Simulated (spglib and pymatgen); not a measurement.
Space group Pnma (No. 62); a = 9.1277 Å, b = 3.0361 Å, c = 4.8136 Å, α = 90.00°, β = 90.00°, γ = 90.00°

| atom | site | symmetry | x | y | z |
|---|---|---|---|---|---|
| V | 4c | .m. | 0.1359 | 0.2500 | 0.0747 |
| O | 4c | .m. | 0.0165 | 0.7500 | 0.2102 |
| O | 4c | .m. | 0.2619 | 0.2500 | 0.3786 |

Expand the sites to the full conventional cell.

12 atoms, in fractional coordinates:

```
atom       x       y       z
----  ------  ------  ------
V     0.1359  0.2500  0.0747
V     0.3641  0.7500  0.5747
V     0.6359  0.2500  0.4253
V     0.8641  0.7500  0.9253
O     0.0165  0.7500  0.2102
O     0.4835  0.2500  0.7102
O     0.5165  0.7500  0.2898
O     0.9835  0.2500  0.7898
O     0.2381  0.7500  0.8786
O     0.2619  0.2500  0.3786
O     0.7381  0.7500  0.6214
O     0.7619  0.2500  0.1214
```

The structure is the DFT-relaxed one (GGA, GGA+U or r2SCAN) of Materials Project entry mp-20974. Worked out with spglib and pymatgen to 0.01 Å.
